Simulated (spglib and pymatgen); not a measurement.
## DySi₃Ir in I4mm

Space group I4mm (No. 107); a = b = 4.1692 Å, c = 9.7771 Å, α = β = γ = 90.00°

| atom | site | symmetry | x | y | z |
|---|---|---|---|---|---|
| Dy | 2a | 4mm | 0.0000 | 0.0000 | 0.0021 |
| Si | 2a | 4mm | 0.0000 | 0.0000 | 0.4187 |
| Si | 4b | 2mm. | 0.0000 | 0.5000 | 0.2690 |
| Ir | 2a | 4mm | 0.0000 | 0.0000 | 0.6562 |

In the conventional cell, repeated periodically, the Dy atom at (0.0000, 0.0000, 0.0021) of the first cell is replaced by Sc; no atom relaxes.

Task: Give the symmetry of the changed crystal and its independent sites.

Result: Tetragonal, point group 4mm (order 8, from 8), Pearson symbol tP10. Sites in one of the equivalent settings:

Space group P4mm (No. 99); a = b = 4.169 Å, c = 9.777 Å, α = β = γ = 90.00°

```json
[
 {"atom": "Sc", "site": "1a", "symmetry": "4mm", "x": "0.0000", "y": "0.0000", "z": "0.0021"},
 {"atom": "Si", "site": "1a", "symmetry": "4mm", "x": "0.0000", "y": "0.0000", "z": "0.4187"},
 {"atom": "Si", "site": "2c", "symmetry": "2mm.", "x": "0.0000", "y": "0.5000", "z": "0.2690"},
 {"atom": "Ir", "site": "1b", "symmetry": "4mm", "x": "0.5000", "y": "0.5000", "z": "0.1562"},
 {"atom": "Dy", "site": "1b", "symmetry": "4mm", "x": "0.5000", "y": "0.5000", "z": "0.5021"},
 {"atom": "Si", "site": "1b", "symmetry": "4mm", "x": "0.5000", "y": "0.5000", "z": "0.9187"},
 {"atom": "Si", "site": "2c", "symmetry": "2mm.", "x": "0.0000", "y": "0.5000", "z": "0.7690"},
 {"atom": "Ir", "site": "1a", "symmetry": "4mm", "x": "0.0000", "y": "0.0000", "z": "0.6562"}
]
```

Coordinates from mp-1070146 of the Materials Project (computed, not measured). Analysis: spglib and pymatgen, 0.01 Å.
